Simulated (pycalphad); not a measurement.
An equivalent pycalphad script:

```python
from pycalphad import Database, equilibrium, calculate, variables as v
import numpy as np
db = Database('COST507.tdb')
comps = ['Y', 'CU', 'VA']
phases = ['BCC_A2', 'CU2Y_H', 'CU2Y_R', 'CU4Y', 'CU6Y', 'CU7Y2', 'CUY', 'FCC_A1', 'HCP_A3', 'LIQUID']
eq = equilibrium(db, comps, phases, {v.X('CU'): 0.191, v.T: np.arange(1950, 499, -50), v.P: 101325, v.N: 1}, output=['HM', 'SM'])
```

All values are pycalphad results on the COST 507 light-alloy database (1999) (1 atm), not direct measurements. These are 1990s assessments: newer ones move some temperatures and phases. Phase fractions are per mole of atoms. Kinetics are ignored, which matters at the lower temperatures.

Results at three of the temperatures:

```
T = 1300.00 K, P = 101325 Pa, N = 1 mol of atoms
G = -89140 J/mol, H = 27837 J/mol, S = 89.98 J/(mol K)  (SER reference)
chemical potentials (J/mol): Y -83524, Cu -112924
phase             fraction       x(Y)      x(Cu)
LIQUID              0.6237     0.6938     0.3062
HCP_A3              0.3763     1.0000   8.79e-07
```

```
T = 750.00 K, P = 101325 Pa, N = 1 mol of atoms
G = -46120 J/mol, H = 3985 J/mol, S = 66.81 J/(mol K)  (SER reference)
chemical potentials (J/mol): Y -39887, Cu -72521
phase             fraction       x(Y)      x(Cu)
HCP_A3              0.6180     1.0000   7.53e-08
CUY                 0.3820     0.5000     0.5000
```

```
T = 600.00 K, P = 101325 Pa, N = 1 mol of atoms
G = -36564 J/mol, H = -324 J/mol, S = 60.40 J/(mol K)  (SER reference)
chemical potentials (J/mol): Y -29848, Cu -65011
phase             fraction       x(Y)      x(Cu)
HCP_A3              0.6180     1.0000   1.23e-08
CUY                 0.3820     0.5000     0.5000
```

Changes of the phase set, refined by bisection:

```csv
T (K),phases above,phases below
1573.4,liquid,hcp + liquid
1070.0,hcp + liquid,CUY + hcp
```

Database names, with the compositions (at.%) that they take in these runs: CUY: Y 50 Cu 50. HCP_A3 is hcp.
